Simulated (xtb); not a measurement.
Intended: C3H12BN, charge -1, doublet, at the geometry of the source list (a state made from the parent by changing its charge; the spin is typed, not shown lowest), GFN2-xTB (xtb).

Here is a job for xtb.
```
$ xtb mol.xyz --gfn 2 --chrg -1 --uhf 1 --json

# file mol.xyz
17

B     0.73750000    1.03520000    0.98470000
H     1.90450000    0.92400000    0.77220000
H     0.32390000    2.11630000    0.70250000
H     0.44290000    0.70950000    2.09220000
C     0.28370000    0.31700000   -1.41040000
N    -0.02000000   -0.02810000   -0.02680000
C    -1.46080000    0.04080000    0.18640000
C     0.44840000   -1.38070000    0.25100000
H    -0.19710000   -0.37960000   -2.10670000
H     1.36090000    0.29130000   -1.56150000
Hh    -0.06310000    1.32760000   -1.61550000
H    -1.68590000   -0.21350000    1.22000000
H    -1.99290000   -0.64740000   -0.48030000
H    -1.80510000    1.05680000    0.00480000
H    -0.04610000   -2.11190000   -0.39860000
H     1.52390000   -1.43000000    0.09490000
H     0.24530000   -1.62730000    1.29110000
```

Output, abridged:

```
########################################################################
[ERROR] Program stopped due to fatal error
-2- reading geometry input 'mol.xyz' failed
-1- Error: Cannot map symbol to atomic number
  --> mol.xyz:13:1-2
   |
13 | Hh    -0.06310000    1.32760000   -1.61550000
   | ^^ unknown element
   |
########################################################################
```

Diagnose this run.

The element symbol of atom 11 was typed as Hh. The program stops before any SCF cycle: `-1- Error: Cannot map symbol to atomic number`. Mend: type H.
```diff
-Hh    -0.06310000    1.32760000   -1.61550000
+H     -0.06310000     1.32760000    -1.61550000
```
The mended run converges to -16.59816 Eh.
